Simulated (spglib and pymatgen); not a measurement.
Here is the system:

```cif
data_AsHo
_chemical_formula_sum 'Ho1 As1'
_space_group_name_H-M_alt 'P 1'
_space_group_IT_number 1
_cell_length_a 4.08617
_cell_length_b 4.08617
_cell_length_c 4.08617
_cell_angle_alpha 60.000
_cell_angle_beta 60.000
_cell_angle_gamma 60.000
loop_
_space_group_symop_operation_xyz
  'x, y, z'
loop_
_atom_site_label
_atom_site_type_symbol
_atom_site_fract_x
_atom_site_fract_y
_atom_site_fract_z
_atom_site_occupancy
Ho1 Ho 0.50000 0.50000 0.50000 1
As1 As 0.00000 0.00000 0.00000 1
```

Reduce this cell to its standard setting and name the space group.

Cubic, point group m-3m, Pearson symbol cF8, rock salt structure; the primitive cell holds 2 atoms. Sites, in one of the equivalent choices of origin:

Space group Fm-3m (No. 225); a = b = c = 5.779 Å, α = β = γ = 90.00°

| atom | site | symmetry | x | y | z |
|---|---|---|---|---|---|
| Ho | 4b | m-3m | 0.5000 | 0.5000 | 0.5000 |
| As | 4a | m-3m | 0.0000 | 0.0000 | 0.0000 |

The structure is the DFT-relaxed one (GGA, GGA+U or r2SCAN) of Materials Project entry mp-295. Analysis: spglib and pymatgen, 0.01 Å.
